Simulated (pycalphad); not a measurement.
All values are pycalphad results on the COST 507 light-alloy database (1999) (1 atm), not direct measurements. The database dates from 1999; later assessments differ in places, in temperatures and in the compounds included. Kinetics are ignored, which matters at the lower temperatures.

Molar enthalpy of Ti-30.52Al (wt.%) in equilibrium (SER reference):

```
T (°C)  H (kJ/mol)           phases
------  ----------  ---------------
2327         65.86           liquid
2207         61.07           liquid
2087         56.28           liquid
1967         51.49           liquid
1847         46.70           liquid
1727         41.91           liquid
1647         38.72           liquid
1607         37.12           liquid
1487         19.25        bcc + hcp
1447         14.94              hcp
1367         12.03              hcp
1247          7.44       hcp + ALTI
1127          1.36       hcp + ALTI
1007         -5.14  ALTI + ALM_D019
887          -9.59  ALTI + ALM_D019
767         -13.92  ALTI + ALM_D019
647         -18.18  ALTI + ALM_D019
527         -22.26  ALTI + ALM_D019
407         -26.07  ALTI + ALM_D019
287         -29.67  ALTI + ALM_D019
```

Cooling from 1607 °C to 1487 °C, across the freezing range, releases 17.9 kJ/mol, or 462 J/g. The slope is 40 J/(mol K) in the liquid and 108 J/(mol K) just below the solidus, where it includes any heat of precipitation. Liquidus 1599 °C, solidus 1516 °C. Changes were sought between steps of 40 K, so a narrower field can be missed.

Database names, with the compositions (at.%) that they take in these runs: ALTI: Ti 50-52 Al 48-50; ALM_D019: Ti 61-68 Al 32-39.
